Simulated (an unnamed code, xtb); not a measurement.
Zero-point energy: GFN2-xTB against B3LYP (VWN5) for 9 period-3 main-group species (kcal/mol; each level at its own relaxed geometries; xtb for GFN2-xTB; the unnamed code for the rest; where no basis is named, def2-TZVP; DFT functionals carry a dispersion term only where D3 is named).

```
species                                                                                     quantity  GFN2-xTB    PBE  B3LYP (VWN5)  GFN2-xTB − B3LYP (VWN5)
------------------------------------------------------------------------  --------------------------  --------  -----  ------------  -----------------------
C2H5FSi2 (SMILES FC1=C([SiH3])[SiH2]1), singlet                           harmonic zero-point energy     32.57  33.52         34.71                    -2.15
C2H6Cl2Si (SMILES C[Si@H](Cl)CCl), singlet                                harmonic zero-point energy     46.43  46.20         47.47                    -1.04
[C3H11OSi]+ (SMILES C[Si](C)(C)[OH2+]), singlet                           harmonic zero-point energy     82.85  83.03         84.99                    -2.14
C2H8OSi (SMILES CO[SiH2]C), singlet                                       harmonic zero-point energy     58.92  58.35         60.02                    -1.10
C2H4AlN, bonds 2 Al–C, 1 Al–H, 1 Al–N, 1 C–C, 3 C–H, 1 C–N (Cs), singlet  harmonic zero-point energy     31.53  31.71         32.79                    -1.26
CH8OSi2 (SMILES OC[SiH2][SiH3]), singlet                                  harmonic zero-point energy     50.25  50.54         52.21                    -1.96
Cl2H4OSi2 (SMILES [SiH3]O[SiH](Cl)Cl), singlet                            harmonic zero-point energy     25.04  25.95         26.83                    -1.79
CH4F2Si (SMILES C[SiH](F)F), singlet                                      harmonic zero-point energy     31.47  31.29         32.18                    -0.70
AlH3(NMe3), singlet                                                       harmonic zero-point energy     86.77  87.42         90.02                    -3.25
```

Over these rows GFN2-xTB lies above B3LYP (VWN5) in 0 and below it in 9. Mean signed difference -1.71 kcal/mol (median -1.79), mean absolute 1.71 kcal/mol. Range: -3.25 (AlH3(NMe3), singlet) to -0.70 (CH4F2Si (SMILES C[SiH](F)F), singlet); the mean absolute value is 3.3 % of the mean B3LYP (VWN5) value.

B3LYP (VWN5) is itself an approximate functional, so these are differences between two approximations. How the rows were picked: each rests on the lowest structure that B3LYP (VWN5) found for a species, here main-group singlets alone, and only if it has the bonds drawn (isomer and cluster sets apart). 98 such values of this class stand on points that pass the checks (modes over 15 cm⁻¹, clear bonding, no singlet with degenerate open orbitals and, where defined, T1 under 0.022 for singlets or 0.03 for open shells and <S²> within 0.1 of the pure value); species with a large T1 in CCSD(T) are not taken. For 55 of them GFN2-xTB reaches like points (same bonds, angles within 12°, torsions within 30°, angle sums at three-coordinate atoms within 8°) that pass too; the other 43 are left out, so the spread may be understated. These 9, one a species, are a random draw from those not tabulated elsewhere. Differences are taken before rounding.
